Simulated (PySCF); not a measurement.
Gas-phase reaction: 4 GaH(CH3)2 + 2 C2H3 (vinyl) → 4 GaH + 3 C4H10 (n-butane)

Computed with PySCF and rigid-rotor harmonic-oscillator thermochemistry at 1 bar. † marks an energy on the PBE0/def2-TZVP geometry and frequencies; other levels use their own. Open shells (unrestricted): C2H3 (vinyl) (multiplicity 2); the rest are closed-shell singlets. Ga: all electrons, no relativistic terms. GaH(CH3)2, GaH: computed as isolated molecules; such fragments, hydroxides, amides, oligomers or adducts are transient or little studied in the gas.

PBE0/def2-SVP† gives ΔH°(298 K) = -305 kJ.

Question: What do PBE/def2-SVP, r2SCAN/def2-TZVP†, PBE/def2-TZVP† give?

Answer: PBE/def2-SVP: -315 kJ; r2SCAN/def2-TZVP†: -156 kJ; PBE/def2-TZVP†: -252 kJ. For scale, ΔH°(298 K) is -305 kJ at this level, -275 kJ at ωB97M-V/def2-TZVP†, and runs from -399 to -156 kJ over the 12 levels computed.
